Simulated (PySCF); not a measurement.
C2H3ClO2Si, SMILES Cl[SiH]1OC=CO1. Atoms are numbered in the order given.

```xyz
9

Cl     2.0116    -0.4505     0.0000
Si     0.2893     0.6557     0.0000
O     -0.7458     0.2065     1.2459
C     -1.8214    -0.4309     0.6697
C     -1.8214    -0.4309    -0.6697
O     -0.7458     0.2065    -1.2459
H      0.6520     2.0825     0.0000
H     -2.5549    -0.8684     1.3448
H     -2.5549    -0.8684    -1.3448
```

Geometry optimised at PBE0-D3(BJ)/def2-SVP. This is a generated structure with no PubChem entry under its InChIKey; it may be hypothetical.

Two levels are set side by side: PBE/pcSseg-1 (PySCF) and PBE0/pcSseg-1 (PySCF). GIAO shifts against H2O (¹⁷O), HCl (³⁵Cl), TMS (²⁹Si), TMS (¹H), TMS (¹³C) at the same level; non-relativistic, no solvent, atoms listed together averaged. Without spin–orbit terms, shifts of atoms bonded to Cl or Br come out too high at both levels. Differences are taken from unrounded values.

```csv
quantity,PBE
δ(³⁵Cl) of Cl1 (ppm),147.2
δ(²⁹Si) of Si2 (ppm),-1.5
"δ(¹⁷O) of O3, O6 (ppm)",151.9
"δ(¹³C) of C4, C5 (ppm)",138.7
δ(¹H) of H7 (ppm),6.39
"δ(¹H) of H8, H9 (ppm)",6.97
```

Problem. These are the PBE values. What does PBE0 give? (The exact figures need the calculation; the answer reports its results.)

Solution. 
```json
[
 {"quantity": "δ(³⁵Cl) of Cl1 (ppm)", "PBE0": "120.9", "PBE minus PBE0": "26.4"},
 {"quantity": "δ(²⁹Si) of Si2 (ppm)", "PBE0": "-1.8", "PBE minus PBE0": "0.2"},
 {"quantity": "δ(¹⁷O) of O3, O6 (ppm)", "PBE0": "132.9", "PBE minus PBE0": "19.0"},
 {"quantity": "δ(¹³C) of C4, C5 (ppm)", "PBE0": "140.4", "PBE minus PBE0": "-1.6"},
 {"quantity": "δ(¹H) of H7 (ppm)", "PBE0": "6.07", "PBE minus PBE0": "0.32"},
 {"quantity": "δ(¹H) of H8, H9 (ppm)", "PBE0": "7.01", "PBE minus PBE0": "-0.04"}
]
```

Rough cost on one machine, each run with all the roots and properties that it gave: PBE0 against PBE within a factor of 2.
